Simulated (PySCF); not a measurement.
Gas-phase reaction: SiH₂ + 2 HCl + 2 F ⇌ SiCl₂F₂ + 4 H

Energies from PySCF, thermal terms from the rigid-rotor harmonic-oscillator model, ideal gas at 1 bar. † marks an energy on the PBE0/def2-TZVP geometry and frequencies; other levels use their own. MP2 freezes the core. 6-31G* has spherical d functions here. Open shells (unrestricted): F (multiplicity 2), H (multiplicity 2); the rest are closed-shell singlets. Spin-orbit splitting is ignored; it lowers the true energy and changes the entropy of F. B3LYP is the form with VWN-RPA correlation. MP2 isn't extrapolated to the basis-set limit.

```tsv
level	ΔH°(298 K), kJ
B3LYP/def2-TZVP†	?
HF/6-31G*	-413
HF/def2-TZVP†	-427
M06-2X/def2-TZVP†	?
MP2/def2-SVP†	?
PBE/def2-TZVP†	-538
PBE0/def2-QZVP†	?
PBE0/def2-SVP†	-475
```

What belongs in the gaps?


- B3LYP/def2-TZVP†, ΔH°(298 K), kJ: -448
- M06-2X/def2-TZVP†, ΔH°(298 K), kJ: -525
- MP2/def2-SVP†, ΔH°(298 K), kJ: -539
- PBE0/def2-QZVP†, ΔH°(298 K), kJ: -506
